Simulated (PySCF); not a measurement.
Gas-phase reaction: TeF4 + 2 HF = H2Te + 3 F2

Energies from PySCF, thermal terms from the rigid-rotor harmonic-oscillator model, ideal gas at 1 bar. † marks an energy on the PBE0/def2-TZVP geometry and frequencies; other levels use their own. MP2 freezes the core. All species are closed-shell singlets. B3LYP is the form with VWN-RPA correlation. Te: scalar-relativistic def2 core potential, no spin-orbit coupling. MP2 isn't extrapolated to the basis-set limit.

| level | ΔH°(298 K), kJ |
|---|---|
| B3LYP/def2-TZVP† | … |
| MP2/def2-SVP† | 1474 |
| PBE0/def2-SVP† | 1391 |
| PBE0/def2-TZVP | … |
| r2SCAN/def2-TZVP† | 1556 |
| LDA/def2-TZVP† | … |
| ωB97X-V/def2-TZVP† | 1539 |

Question: Complete the blanks.

Answer: 
- B3LYP/def2-TZVP†, ΔH°(298 K), kJ: 1523
- PBE0/def2-TZVP, ΔH°(298 K), kJ: 1535
- LDA/def2-TZVP†, ΔH°(298 K), kJ: 1575
